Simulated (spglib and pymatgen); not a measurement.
CoTe$_{2}$ in Pa-3

```cif
data_Co4Te8
_chemical_formula_sum 'Co4 Te8'
_space_group_name_H-M_alt 'Pa-3'
_space_group_IT_number 205
_space_group_name_Hall '-P 2ac 2ab 3'
_cell_length_a 6.36203
_cell_length_b 6.36203
_cell_length_c 6.36203
_cell_angle_alpha 90.000
_cell_angle_beta 90.000
_cell_angle_gamma 90.000
loop_
_atom_site_label
_atom_site_type_symbol
_atom_site_symmetry_multiplicity
_atom_site_Wyckoff_symbol
_atom_site_fract_x
_atom_site_fract_y
_atom_site_fract_z
_atom_site_occupancy
Co1 Co 4 b 0.50000 0.50000 0.50000 1
Te1 Te 8 c 0.12963 0.12963 0.12963 1
```

Problem. What layers does a cut along (111) meet, and what is the surface unit cell?

Solution. Surface mesh 8.997 Å × 8.997 Å, angle 120.0°, area 70.11 Å². The stacking repeats (up to a lateral shift) every 3.673 Å. Layers (atoms within 0.1 Å grouped), per mesh:

```
layer  height (Å)  atoms  gap to next (Å)
-----  ----------  -----  ---------------
1            0.00    Te3             0.95
2            0.95    Te3             0.95
3            1.90     Te             0.41
4            2.31    Co4             0.41
5            2.72     Te             0.95
```

Structure: Materials Project mp-1103359, relaxed with DFT. By spglib and pymatgen, symprec 0.01 Å.
